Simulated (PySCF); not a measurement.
Gas-phase reaction: 3 CH₃NH₂ + 2 C₃H₆ (cyclic) = 3 (CH₃)₃N

Energies from PySCF, thermal terms from the rigid-rotor harmonic-oscillator model, ideal gas at 1 bar. † marks an energy on the PBE0/def2-TZVP geometry and frequencies; other levels use their own. MP2 freezes the core. 6-31G* has spherical d functions here. All species are closed-shell singlets. B3LYP is the form with VWN-RPA correlation. MP2 isn't extrapolated to the basis-set limit; its ΔH°(298 K) is -149.8 kJ in def2-SVP and -120.6 kJ in def2-TZVPP. The harmonic model lacks anharmonicity and excited electronic states, which grow with temperature; levels with a mode under 35 cm⁻¹ are left out. Internal rotation in CH₃NH₂, (CH₃)₃N is treated as a harmonic vibration of one conformer, which makes the entropy rough.

ΔH° and ΔS° at 298 K: B3LYP/6-31G* -182 kJ, -332 J/K; BLYP/def2-TZVP† -90 kJ, -331 J/K; HF/def2-TZVP† -97 kJ, -331 J/K; M06-2X/def2-TZVP† -122 kJ, -331 J/K; MP2/def2-TZVPP† -121 kJ, -331 J/K; PBE/def2-TZVP† -107 kJ, -331 J/K.

Problem. With the heat capacities included, give log10 K (1 bar) at 500, 1000, 1200, 1400, 2500 K from B3LYP/6-31G*, BLYP/def2-TZVP†, HF/def2-TZVP†, M06-2X/def2-TZVP†, MP2/def2-TZVPP†, PBE/def2-TZVP†.

Solution. 
```json
[
 {"T (K)": "500", "B3LYP/6-31G*": "1.7", "BLYP/def2-TZVP†": "-7.8", "HF/def2-TZVP†": "-7.2", "M06-2X/def2-TZVP†": "-4.5", "MP2/def2-TZVPP†": "-4.7", "PBE/def2-TZVP†": "-6.1"},
 {"T (K)": "1000", "B3LYP/6-31G*": "-7.5", "BLYP/def2-TZVP†": "-12.3", "HF/def2-TZVP†": "-12.0", "M06-2X/def2-TZVP†": "-10.6", "MP2/def2-TZVPP†": "-10.7", "PBE/def2-TZVP†": "-11.4"},
 {"T (K)": "1200", "B3LYP/6-31G*": "-9.0", "BLYP/def2-TZVP†": "-13.0", "HF/def2-TZVP†": "-12.7", "M06-2X/def2-TZVP†": "-11.6", "MP2/def2-TZVPP†": "-11.6", "PBE/def2-TZVP†": "-12.2"},
 {"T (K)": "1400", "B3LYP/6-31G*": "-10.0", "BLYP/def2-TZVP†": "-13.4", "HF/def2-TZVP†": "-13.2", "M06-2X/def2-TZVP†": "-12.2", "MP2/def2-TZVPP†": "-12.3", "PBE/def2-TZVP†": "-12.8"},
 {"T (K)": "2500", "B3LYP/6-31G*": "-12.3", "BLYP/def2-TZVP†": "-14.2", "HF/def2-TZVP†": "-14.1", "M06-2X/def2-TZVP†": "-13.5", "MP2/def2-TZVPP†": "-13.6", "PBE/def2-TZVP†": "-13.9"}
]
```
